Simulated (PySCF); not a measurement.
Gas-phase reaction: 2 GeHCl + 5 Ge₂H₆ = 4 Ge₃H₈ + 2 Cl

Energies from PySCF, thermal terms from the rigid-rotor harmonic-oscillator model, ideal gas at 1 bar. † marks an energy on the PBE0/def2-TZVP geometry and frequencies; other levels use their own. 6-31G* has spherical d functions here. Open shells (unrestricted): Cl (multiplicity 2, electronic degeneracy 6); the rest are closed-shell singlets. Spin-orbit splitting is ignored; it lowers the true energy and changes the entropy of Cl. B3LYP is the form with VWN-RPA correlation. Ge: all electrons, no relativistic terms. GeHCl: computed as isolated molecules; such fragments, hydroxides, amides, oligomers or adducts are transient or little studied in the gas. The harmonic model lacks anharmonicity and excited electronic states, which grow with temperature; levels with a mode under 35 cm⁻¹ are left out. Internal rotation in Ge₂H₆, Ge₃H₈ is treated as a harmonic vibration of one conformer, which makes the entropy rough.

```
level               ΔE electronic, kJ  ΔH°(298 K), kJ  ΔS°(298 K), J/K  ΔG°(1200 K), kJ
------------------  -----------------  --------------  ---------------  ---------------
B3LYP/6-31G*                      253             268             -141              408
B3LYP/def2-TZVP†                  267             283             -145              427
BLYP/def2-TZVP†                   301             317             -145              461
HF/def2-TZVP†                     142             158             -145              302
M06-2X/def2-TZVP†                 250             265             -145              409
r2SCAN/def2-TZVP†                 210             225             -145              369
LDA/def2-TZVP†                    251             267             -145              411
ωB97X-V/def2-TZVP†                213             229             -145              373
```
ΔH° is lowest at HF/def2-TZVP† and highest at BLYP/def2-TZVP†. No reference value is set beside these.
